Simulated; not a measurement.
# Anharmonic phonons and stability of ScBe (hypothetical, Pm-3m), part 2 of 3

Wanted: self-consistent phonon frequencies, thermal pressure and a stability verdict for ScBe (hypothetical). The crystal structure is hypothetical: it was made by swapping elements on a known structure type.

DFT PBEsol, scalar-relativistic, plane waves, PAW; PAW set soft_1.

So far. Step 2 (Probe on a coarse mesh): The start is under -8.9 GPa at this level and looks like a metal on this mesh. Step 5 (Tight relaxation): The residual pressure is 0.0076 GPa, small enough for phonons. The relaxed cell has a = 3.145 Å (conventional setting).

## Step 6: Sampling the crystal at temperature

Displacements are drawn from a Gaussian whose width depends on temperature, the forces on them update the Gaussian until it is self-consistent, and the free energy's curvature decides stability.

The input, input.yaml:

```yaml
crystal:
  lattice:
    - [3.1452450462, 0.0, 0.0]
    - [0.0, 3.1452450462, 0.0]
    - [0.0, 0.0, 3.1452450462]
  atoms:
    - { symbol: Sc, position: [0.5, 0.5, 0.5] }
    - { symbol: Be, position: [0.0, 0.0, 0.0] }
kpoints:
  mp_grid: { grid: [12, 12, 12] }
hamiltonian:
  xc: pbesol
  pseudopotentials: { kind: paw, paw: { folder: soft_1 }, xc_functional: pbe }
scf:
  occupations: { method: methfessel_paxton, width: 0.2 }
  lower_state_search: "off"
output:
  stress: true
  eigenvalues: true
phonons:
  method: fd
  supercell: [4, 4, 4]
  temperatures: { t_max: 1000, t_step: 50 }
  qpath:
    path:
      - [[0.0, 0.0, 0.0], [0.0, 0.5, 0.0], [0.5, 0.5, 0.0], [0.0, 0.0, 0.0], [0.5, 0.5, 0.5], [0.0, 0.5, 0.0]]
      - [[0.5, 0.5, 0.0], [0.5, 0.5, 0.5]]
    npoints: 10
  self_consistent:
    temperatures: [150.0, 300.0, 450.0, 600.0, 900.0]
    max_frames: 160
    max_frequency_error: 1.5
  dielectric: false
  interpolated_qmesh: [13, 13, 13]
```

The run is started by

```
> dft run input.yaml --threads 18 --pin off --max-ram 92160MiB --backend cuda --events-out ev --progress --plain --runs-dir out --max-vram 78GiB
```

Numbers of over 12 decimals in the logs are rounded to 6 here.

Output:

```text
[...]
Crystal: 128 atoms, lattice volume = 1991.331 Å³
Basis set: ecut = 420 eV, 38911 PW (Γ), exchange–correlation on 180×180×180 points (8 copies of the dense FFT grid, shifted against one another)
Bands: 704, of which v1, the nominal top of the filled ones, is band 416 counted from 1 (415 counted from 0)
Symmetry: 3072 space group operations
k-points: 4 of 27
[...]
SCF iter   1: F=—  HF=-140915.910324 eV  |F-HF|=—  |Δ(HF+E_count)|=         —  Δρ=3.71e-8  dr2=2.68e-11  ethr=1.00e-12  ⟨swp⟩=3.0  Hψ=6446  notcnv=0
[...]
SCF iter   2: F=-140915.910324 eV  HF=-140915.910324 eV  |F-HF|=2.91e-10  |Δ(HF+E_count)|=  2.91e-11  S|Δr|=    0.00e0  Δρ=2.03e-8  dr2=7.94e-12  ethr=1.00e-12  ⟨swp⟩=3.0  Hψ=4825  notcnv=0
SCF 1 converged in 2 iterations: F = -140915.910324 eV  dr2 = 7.94e-12
[...]
phonons: the bands overlap, so this run is a metal and interpolates without the dipole-dipole term. If the crystal is really an insulator or semiconductor, its LO-TO splitting is missing
[...]
Symmetry: 8 space group operations
k-points: 6 of 27 (time reversal used)
[...]
SCF iter   7: F=-140915.910310 eV  HF=-140915.910310 eV  |F-HF|=5.82e-11  |Δ(HF+E_count)|=  2.91e-11  S|Δr|=    0.00e0  Δρ=5.26e-9  dr2=4.86e-13  ethr=1.00e-12  ⟨swp⟩=4.0  Hψ=10080  notcnv=0
SCF 2 converged in 7 iterations: F = -140915.910310 eV  dr2 = 4.86e-13
[...]
SCF iter   7: F=-140915.910302 eV  HF=-140915.910302 eV  |F-HF|=0.00e0  |Δ(HF+E_count)|=    0.00e0  S|Δr|=    0.00e0  Δρ=4.11e-9  dr2=5.10e-13  ethr=1.00e-12  ⟨swp⟩=4.0  Hψ=13201  notcnv=0
SCF 3 converged in 7 iterations: F = -140915.910302 eV  dr2 = 5.10e-13
[...]
── the supercell at rest and the probe, ahead of the frames of phonons at temperature ──
[...]
SCF iter   1: F=—  HF=-140933.160476 eV  |F-HF|=—  |Δ(HF+E_count)|=         —  Δρ=3.88e-2  dr2=5.35e1  ethr=3.10e-3  ⟨swp⟩=7.1  Hψ=43371  notcnv=0
[...]
pressure 2.3512 ± 0.0224 GPa; at rest 0.0073, so that the ions' motion makes +2.3439
      stress (GPa, positive in compression): xx 2.3512 ± 0.0224, yy 2.3512 ± 0.0224, zz 2.3512 ± 0.0224, yz 0.0000 ± 0.0000, xz 0.0000 ± 0.0000, xy 0.0000 ± 0.0000
      by the supercell's own 381 modes alone, which lack the rigid motions: in the warmth about 1/128 of what the motion makes, which no ± holds; not to be laid beside figures on a mesh
    beyond the Gaussian, in the hollow that it stands in and those that the ions reach from there, by exact statistics on the surface that is fitted to the frames (rings of 2 beads):
      free energy -0.012562 ± 0.000749 eV a cell
      leaving out a pair of frames, or group of many, changes the fitted energy by up to 0.09 k_B T, T the rings' temperature (one standard deviation); of these ± those of the frequencies lack the bias that few frames leave, and those of the mean squares the mean places' part of it
      pressure +0.1431 ± 0.0326 GPa; with it, by the rings' own mean, 2.4947 ± 0.0382, so that the ions' motion makes +2.4874: by the supercell's own 381 modes alone, as the Gaussian's
      mean square displacement, over the three axes, of site 1 from 0, Be, the most changed: 0.10724 ± 0.00124 Å², of which +0.02342 beyond the Gaussian's
      softest frequency by how far the rings' centres move (above zero always: no sign of whether the crystal stands): 90.39 ± 1.21 cm⁻¹ at q 0.5000 0.0000 0.5000
    frequencies (cm⁻¹; below zero: imaginary; ±: error) of the harmonic crystal, of the Gaussian, of the free energy's second derivatives, each in its own ascending order
      q 0.0000 0.0000 0.0000
           432.37      438.07 ±  0.68      422.82 ±  1.09
           432.37      438.07 ±  0.68      422.82 ±  1.09
           432.37      438.07 ±  0.68      422.82 ±  1.09
      q 0.0000 0.0000 0.2500, and 5 like it
           123.19      125.03 ±  0.24      115.02 ±  0.41
           123.19      125.03 ±  0.24      115.02 ±  0.41
           156.48      161.09 ±  0.35      153.09 ±  0.53
           389.48      400.73 ±  1.10      379.27 ±  1.70
           431.18      433.46 ±  0.66      417.85 ±  0.87
           431.18      433.46 ±  0.66      417.85 ±  0.87
      q 0.0000 0.0000 0.5000, and 2 like it
           176.51      178.28 ±  0.20      165.68 ±  0.83
           176.51      178.28 ±  0.20      165.68 ±  0.83
           232.21      232.79 ±  1.95      221.19 ±  3.39
           282.36      318.66 ±  1.51      287.09 ±  2.54
           428.82      429.10 ±  0.62      415.56 ±  1.23
           428.82      429.10 ±  0.62      415.56 ±  1.23
      q 0.0000 0.2500 0.2500, and 11 like it
           111.52      109.65 ±  0.25      102.57 ±  0.42
           137.92      142.03 ±  0.13      130.28 ±  1.20
           204.48      209.86 ±  0.51      199.15 ±  0.74
           370.99      381.78 ±  0.86      360.58 ±  1.18
           396.46      410.54 ±  0.84      390.44 ±  1.24
           437.28      438.68 ±  0.63      424.02 ±  0.83
      q 0.0000 0.2500 0.5000, and 11 like it
           128.22      140.24 ±  0.38      122.97 ±  0.94
           146.75      152.02 ±  0.54      139.14 ±  0.99
           187.08      194.06 ±  0.41      185.33 ±  0.60
           295.55      338.18 ±  0.47      311.30 ±  2.60
           382.25      400.19 ±  1.01      380.54 ±  1.29
           444.66      444.73 ±  0.66      431.66 ±  1.04
      q 0.0000 0.5000 0.5000, and 2 like it
            73.15      107.53 ±  0.54       87.11 ±  1.37
            73.15      107.53 ±  0.54       87.11 ±  1.37
           102.61      116.16 ±  0.81      104.11 ±  1.48
           343.19      368.52 ±  0.67      346.07 ±  2.11
           343.19      368.52 ±  0.67      346.07 ±  2.11
           456.90      457.74 ±  1.46      445.70 ±  1.73
      q 0.2500 0.2500 0.2500, and 7 like it
           166.42      173.91 ±  0.39      163.75 ±  0.58
           177.91      176.38 ±  0.25      165.32 ±  0.40
           177.91      176.38 ±  0.25      165.32 ±  0.40
           378.03      396.67 ±  0.68      376.91 ±  1.01
           397.20      405.73 ±  0.76      385.05 ±  1.28
           397.20      405.73 ±  0.76      385.05 ±  1.28
      q 0.2500 0.2500 0.5000, and 11 like it
            95.09      113.70 ±  0.36       95.23 ±  0.79
[...]
q 0.2500 0.5000 0.5000, and 5 like it
           170.47      187.75 ±  0.29      169.45 ±  0.61
           170.47      187.75 ±  0.29      169.45 ±  0.61
           207.61      208.30 ±  0.81      195.97 ±  1.09
           314.11      351.45 ±  0.54      327.63 ±  1.32
           314.11      351.45 ±  0.54      327.63 ±  1.32
           407.39      414.85 ±  1.22      396.90 ±  1.53
      q 0.5000 0.5000 0.5000
           258.14      258.75 ±  0.87      245.57 ±  1.43
           258.14      258.75 ±  0.87      245.57 ±  1.43
           258.14      258.75 ±  0.87      245.57 ±  1.43
           278.25      326.53 ±  2.64      300.07 ±  3.76
           278.25      326.53 ±  2.64      300.07 ±  3.76
           278.25      326.53 ±  2.64      300.07 ±  3.76
```

Wall time 23 min (1 × NVIDIA GB200 with 18 threads of Arm Neoverse V2, shared host); peak memory 3.7 GiB.

This step gave:

* point group: m-3m
* frames solved: 80
* pressure of the lattice at rest: 0.007303 GPa

150 K; each column in its own order of rank; one wavevector of each set of like ones; translations left out; no LO-TO term. Modes at 150K, by row, the first 40 of 57 rows:

```tsv
q1	q2	q3	rank	harmonic (cm⁻¹)	gaussian (cm⁻¹)	gaussian error (cm⁻¹)	hessian (cm⁻¹)	hessian error (cm⁻¹)	path integral (cm⁻¹)	path integral error (cm⁻¹)
0	0	0	1	432.4	434.3	1.4	431.2	1.6	430.4	1.5
0	0	0	2	432.4	434.3	1.4	431.2	1.6	430.4	1.5
0	0	0	3	432.4	434.3	1.4	431.2	1.6	430.4	1.5
0	0	0.25	1	123.2	124.2	0.4	121.3	0.4	120.8	0.4
0	0	0.25	2	123.2	124.2	0.4	121.3	0.4	120.8	0.4
0	0	0.25	3	156.5	158.2	0.3	155.6	0.8	155.5	0.3
0	0	0.25	4	389.5	393.2	0.5	387.9	1.1	387.2	0.6
0	0	0.25	5	431.2	432.1	0.2	428.9	0.3	428.8	0.4
0	0	0.25	6	431.2	432.1	0.2	428.9	0.3	428.8	0.4
0	0	0.5	1	176.5	176.9	0.1	173.8	0.2	173.5	0.4
0	0	0.5	2	176.5	176.9	0.1	173.8	0.2	173.5	0.4
0	0	0.5	3	232.2	232.3	0.7	228.2	3.5	228.1	0.6
0	0	0.5	4	282.4	295.5	0.5	287	2	287.7	1.2
0	0	0.5	5	428.8	429.9	0.3	427.2	0.3	426.8	0.4
0	0	0.5	6	428.8	429.9	0.3	427.2	0.3	426.8	0.4
0	0.25	0.25	1	111.5	111.5	0.2	109.4	0.3	109.4	0.3
0	0.25	0.25	2	137.9	139.4	0.2	136.3	0.9	136	0.3
0	0.25	0.25	3	204.5	206.5	0.3	203.4	0.4	203.1	0.4
0	0.25	0.25	4	371	375.5	0.5	370.2	0.7	369.9	0.6
0	0.25	0.25	5	396.5	401.6	0.3	396.9	0.6	396.6	0.4
0	0.25	0.25	6	437.3	438.1	0.4	435.1	0.4	434.4	0.5
0	0.25	0.5	1	128.2	133.6	0.4	128.3	0.6	127.9	0.5
0	0.25	0.5	2	146.8	148.3	0.3	145.2	0.3	145	0.3
0	0.25	0.5	3	187.1	190.5	0.3	187.9	0.6	187.6	0.4
0	0.25	0.5	4	295.6	310.4	0.4	303.5	2.7	303.5	0.6
0	0.25	0.5	5	382.3	388.7	0.6	383.8	1	383.3	0.7
0	0.25	0.5	6	444.7	445.7	0.4	443.1	0.4	442.7	0.5
0	0.5	0.5	1	73.1	87.6	0.6	80.7	2.8	81.3	0.7
0	0.5	0.5	2	73.1	87.6	0.6	80.7	2.8	81.3	0.7
0	0.5	0.5	3	102.6	107.3	0.5	104.8	0.7	104.5	0.5
0	0.5	0.5	4	343.2	351.8	0.6	346.4	5.5	346.5	0.8
0	0.5	0.5	5	343.2	351.8	0.6	346.4	5.5	346.5	0.8
0	0.5	0.5	6	456.9	457.9	0.7	455.6	0.8	455.2	0.8
0.25	0.25	0.25	1	166.4	169.5	0.3	166.9	0.4	166.7	0.3
0.25	0.25	0.25	2	177.9	177.7	0.3	174.7	0.4	174.5	0.4
0.25	0.25	0.25	3	177.9	177.7	0.3	174.7	0.4	174.5	0.4
0.25	0.25	0.25	4	378	384	0.5	379.2	0.8	379.1	0.7
0.25	0.25	0.25	5	397.2	401	0.3	396.1	0.5	395.7	0.5
0.25	0.25	0.25	6	397.2	401	0.3	396.1	0.5	395.7	0.5
0.25	0.25	0.5	1	95.1	102.5	0.7	96.8	1	96.6	0.8
```

300 K; each column in its own order of rank; one wavevector of each set of like ones; translations left out; no LO-TO term. Modes at 300K, by row, the first 40 of 57 rows:

```tsv
q1	q2	q3	rank	harmonic (cm⁻¹)	gaussian (cm⁻¹)	gaussian error (cm⁻¹)	hessian (cm⁻¹)	hessian error (cm⁻¹)	path integral (cm⁻¹)	path integral error (cm⁻¹)
0	0	0	1	432.4	434.6	0.7	428.8	0.7	427.8	0.8
0	0	0	2	432.4	434.6	0.7	428.8	0.7	427.8	0.8
0	0	0	3	432.4	434.6	0.7	428.8	0.7	427.8	0.8
0	0	0.25	1	123.2	124.1	0.1	119.3	0.2	117.8	0.3
0	0	0.25	2	123.2	124.1	0.1	119.3	0.2	117.8	0.3
0	0	0.25	3	156.5	159.1	0.2	154.7	0.8	154.3	0.2
0	0	0.25	4	389.5	394.7	0.4	385.3	0.7	383.8	0.7
0	0	0.25	5	431.2	431.9	0.2	425.9	0.3	424.4	0.4
0	0	0.25	6	431.2	431.9	0.2	425.9	0.3	424.4	0.4
0	0	0.5	1	176.5	176.9	0.3	171.4	0.3	169.9	0.4
0	0	0.5	2	176.5	176.9	0.3	171.4	0.3	169.9	0.4
0	0	0.5	3	232.2	231.2	0.6	224.7	2.5	223.5	0.7
0	0	0.5	4	282.4	299.7	1	284.7	1.4	284.1	1.3
0	0	0.5	5	428.8	428.7	0.4	423.5	0.7	423	0.6
0	0	0.5	6	428.8	428.7	0.4	423.5	0.7	423	0.6
0	0.25	0.25	1	111.5	111.2	0.1	107.6	0.2	107.5	0.2
0	0.25	0.25	2	137.9	140.1	0.1	134.6	0.5	133.4	0.3
0	0.25	0.25	3	204.5	206.9	0.4	201.6	0.5	200.6	0.5
0	0.25	0.25	4	371	376.1	0.2	366.7	0.4	365.8	0.5
0	0.25	0.25	5	396.5	403.3	0.1	394.9	0.3	394.1	0.6
0	0.25	0.25	6	437.3	438.1	0.3	432.4	0.4	431.2	0.5
0	0.25	0.5	1	128.2	135.4	0.2	126.4	0.6	126.2	0.3
0	0.25	0.5	2	146.8	148.5	0.2	143	0.2	142.1	0.3
0	0.25	0.5	3	187.1	191.2	0.4	186.8	0.5	186.5	0.5
0	0.25	0.5	4	295.6	317.2	0.4	305	1.3	304.8	0.6
0	0.25	0.5	5	382.3	391.2	0.4	382.5	0.5	381.9	0.6
0	0.25	0.5	6	444.7	444.9	0.2	439.9	0.3	438.7	0.5
0	0.5	0.5	1	73.1	92.7	0.3	81.1	1	82.6	0.5
0	0.5	0.5	2	73.1	92.7	0.3	81.1	1	82.6	0.5
0	0.5	0.5	3	102.6	109.1	0.3	104.4	0.7	104	0.4
0	0.5	0.5	4	343.2	354	0.7	344.2	2.9	344.7	1
0	0.5	0.5	5	343.2	354	0.7	344.2	2.9	344.7	1
0	0.5	0.5	6	456.9	458.2	0.4	453.7	0.6	453.6	0.8
0.25	0.25	0.25	1	166.4	170.2	0.2	165.7	0.4	165.3	0.3
0.25	0.25	0.25	2	177.9	177.4	0.2	172.2	0.3	171.1	0.3
0.25	0.25	0.25	3	177.9	177.4	0.2	172.2	0.3	171.1	0.3
0.25	0.25	0.25	4	378	386.7	0.5	378	0.6	377.1	0.8
0.25	0.25	0.25	5	397.2	400.8	0.2	391.9	0.4	390.5	0.7
0.25	0.25	0.25	6	397.2	400.8	0.2	391.9	0.4	390.5	0.7
0.25	0.25	0.5	1	95.1	105.3	0.3	95.8	0.4	95.8	0.4
```

450 K; each column in its own order of rank; one wavevector of each set of like ones; translations left out; no LO-TO term. Modes at 450K, by row, the first 40 of 57 rows:

```tsv
q1	q2	q3	rank	harmonic (cm⁻¹)	gaussian (cm⁻¹)	gaussian error (cm⁻¹)	hessian (cm⁻¹)	hessian error (cm⁻¹)	path integral (cm⁻¹)	path integral error (cm⁻¹)
0	0	0	1	432.4	434.6	0.6	426.4	0.7	424.1	1
0	0	0	2	432.4	434.6	0.6	426.4	0.7	424.1	1
0	0	0	3	432.4	434.6	0.6	426.4	0.7	424.1	1
0	0	0.25	1	123.2	124.2	0.1	117.9	0.2	115.7	0.3
0	0	0.25	2	123.2	124.2	0.1	117.9	0.2	115.7	0.3
0	0	0.25	3	156.5	159.8	0.5	154.3	0.7	153.3	0.6
0	0	0.25	4	389.5	395.9	0.3	383.1	0.6	380.5	1
0	0	0.25	5	431.2	432.3	0.4	423.8	0.5	421.1	0.6
0	0	0.25	6	431.2	432.3	0.4	423.8	0.5	421.1	0.6
0	0	0.5	1	176.5	177.1	0.2	169.6	0.3	167.4	0.6
0	0	0.5	2	176.5	177.1	0.2	169.6	0.3	167.4	0.6
0	0	0.5	3	232.2	232.3	0.9	224.3	1.1	223.1	1
0	0	0.5	4	282.4	304.9	0.6	284.7	2.5	282.2	1.3
0	0	0.5	5	428.8	428.8	0.8	421.5	0.9	420.1	0.9
0	0	0.5	6	428.8	428.8	0.8	421.5	0.9	420.1	0.9
0	0.25	0.25	1	111.5	111.6	0.2	106.8	0.3	106.6	0.3
0	0.25	0.25	2	137.9	140.7	0.1	133.4	0.4	131	0.3
0	0.25	0.25	3	204.5	207.6	0.2	200.8	0.4	199	0.3
0	0.25	0.25	4	371	378.2	0.5	365.3	0.7	363.1	0.8
0	0.25	0.25	5	396.5	405.3	0.3	393.6	0.8	391.8	0.7
0	0.25	0.25	6	437.3	438.4	0.5	430.4	0.5	428.2	0.8
0	0.25	0.5	1	128.2	137.1	0.2	125.5	0.7	124.8	0.4
0	0.25	0.5	2	146.8	150	0.2	142.4	0.4	140.6	0.4
0	0.25	0.5	3	187.1	192.1	0.4	186.2	0.7	185.7	0.5
0	0.25	0.5	4	295.6	322.5	0.3	305.9	2.5	305.5	0.7
0	0.25	0.5	5	382.3	393.5	0.4	381.6	1	380.5	0.8
0	0.25	0.5	6	444.7	444.5	0.4	437.4	0.5	435.5	0.6
0	0.5	0.5	1	73.1	98.4	0.5	83.8	0.9	85.9	0.6
0	0.5	0.5	2	73.1	98.4	0.5	83.8	0.9	85.9	0.6
0	0.5	0.5	3	102.6	111	0.7	104.1	0.8	103.6	1
0	0.5	0.5	4	343.2	357.8	0.6	344.4	2.1	344.5	0.9
0	0.5	0.5	5	343.2	357.8	0.6	344.4	2.1	344.5	0.9
0	0.5	0.5	6	456.9	459.6	1.2	453.2	1.2	451.2	1.3
0.25	0.25	0.25	1	166.4	171.6	0.3	165.5	0.4	164.5	0.5
0.25	0.25	0.25	2	177.9	177.2	0.2	170.3	0.2	168.5	0.3
0.25	0.25	0.25	3	177.9	177.2	0.2	170.3	0.2	168.5	0.3
0.25	0.25	0.25	4	378	389.4	0.3	377.5	0.5	376.3	0.9
0.25	0.25	0.25	5	397.2	402.5	0.3	390.4	0.7	388.6	0.7
0.25	0.25	0.25	6	397.2	402.5	0.3	390.4	0.7	388.6	0.7
0.25	0.25	0.5	1	95.1	108.9	0.3	96.7	0.5	96.1	0.5
```

600 K; each column in its own order of rank; one wavevector of each set of like ones; translations left out; no LO-TO term. Modes at 600K, by row, the first 40 of 57 rows:

```tsv
q1	q2	q3	rank	harmonic (cm⁻¹)	gaussian (cm⁻¹)	gaussian error (cm⁻¹)	hessian (cm⁻¹)	hessian error (cm⁻¹)	path integral (cm⁻¹)	path integral error (cm⁻¹)
0	0	0	1	432.4	436.4	1	425.9	1.1	421.5	1.3
0	0	0	2	432.4	436.4	1	425.9	1.1	421.5	1.3
0	0	0	3	432.4	436.4	1	425.9	1.1	421.5	1.3
0	0	0.25	1	123.2	124.6	0.3	116.9	0.4	113.8	0.5
0	0	0.25	2	123.2	124.6	0.3	116.9	0.4	113.8	0.5
0	0	0.25	3	156.5	159.9	0.3	153.4	0.5	152.5	0.5
0	0	0.25	4	389.5	397.4	0.7	381.4	1.1	378.5	1.3
0	0	0.25	5	431.2	433.2	0.3	422.5	0.7	419.5	0.7
0	0	0.25	6	431.2	433.2	0.3	422.5	0.7	419.5	0.7
0	0	0.5	1	176.5	178	0.4	168.7	1	165.7	0.7
0	0	0.5	2	176.5	178	0.4	168.7	1	165.7	0.7
0	0	0.5	3	232.2	232.8	1.1	223.4	1.3	221.9	1.2
0	0	0.5	4	282.4	310.4	0.4	285.7	1	282.1	1.5
0	0	0.5	5	428.8	428.5	0.7	419.2	1.3	416.3	0.8
0	0	0.5	6	428.8	428.5	0.7	419.2	1.3	416.3	0.8
0	0.25	0.25	1	111.5	110.8	0.2	105.2	0.4	104.9	0.4
0	0.25	0.25	2	137.9	141.4	0.2	132.5	0.7	129.6	0.6
0	0.25	0.25	3	204.5	208.7	0.4	200.4	0.6	198.4	0.6
0	0.25	0.25	4	371	380.5	0.6	364.6	1.1	362.7	1.1
0	0.25	0.25	5	396.5	407.2	0.4	392.5	0.7	390.5	0.7
0	0.25	0.25	6	437.3	438.4	1.1	428.3	1.5	425	1.3
0	0.25	0.5	1	128.2	138.8	0.4	124.9	1.1	124.5	0.7
0	0.25	0.5	2	146.8	150.5	0.3	141.2	0.5	138.5	0.6
0	0.25	0.5	3	187.1	192.6	0.3	185.6	0.5	185.5	0.6
0	0.25	0.5	4	295.6	328.2	0.5	307.5	2.6	306.7	1.1
0	0.25	0.5	5	382.3	396.5	1.2	381.8	1.4	379.9	1.4
0	0.25	0.5	6	444.7	445.6	0.6	436.8	0.8	433.9	1
0	0.5	0.5	1	73.1	102	0.7	84.7	1.7	86.6	0.9
0	0.5	0.5	2	73.1	102	0.7	84.7	1.7	86.6	0.9
0	0.5	0.5	3	102.6	113.8	0.6	105.3	1	103.8	0.6
0	0.5	0.5	4	343.2	360.5	0.9	343.5	2.2	343.2	1.2
0	0.5	0.5	5	343.2	360.5	0.9	343.5	2.2	343.2	1.2
0	0.5	0.5	6	456.9	457.6	1	449.7	1.2	448	1.7
0.25	0.25	0.25	1	166.4	172.8	0.5	165.3	0.6	164.1	0.7
0.25	0.25	0.25	2	177.9	177	0.3	168.6	0.4	166.4	0.5
0.25	0.25	0.25	3	177.9	177	0.3	168.6	0.4	166.4	0.5
0.25	0.25	0.25	4	378	390.9	0.5	376.2	0.8	374.9	1
0.25	0.25	0.25	5	397.2	403.8	0.5	388.6	1	386.6	0.8
0.25	0.25	0.25	6	397.2	403.8	0.5	388.6	1	386.6	0.8
0.25	0.25	0.5	1	95.1	110.8	0.4	96.1	0.7	94.8	0.5
```

(Continued in part 3 of 3.)

[Logs are printed without paths, hosts, clocks, repeated set-up lines and the standing remarks that a program may print on its own settings, such as how far it seeks lower states.]

[Hosts, paths, dates, database ids (printed as entryN), source tags and the programs' standing remarks are cut or masked in the printed files.]

[A step with changed settings may run another functional than the one named; its input shows which.]

[Pressures of single members of a volume series are the stress at the run's cutoff; with an incomplete basis they can lie off −dE/dV of the same runs, and they are not shown converged.]
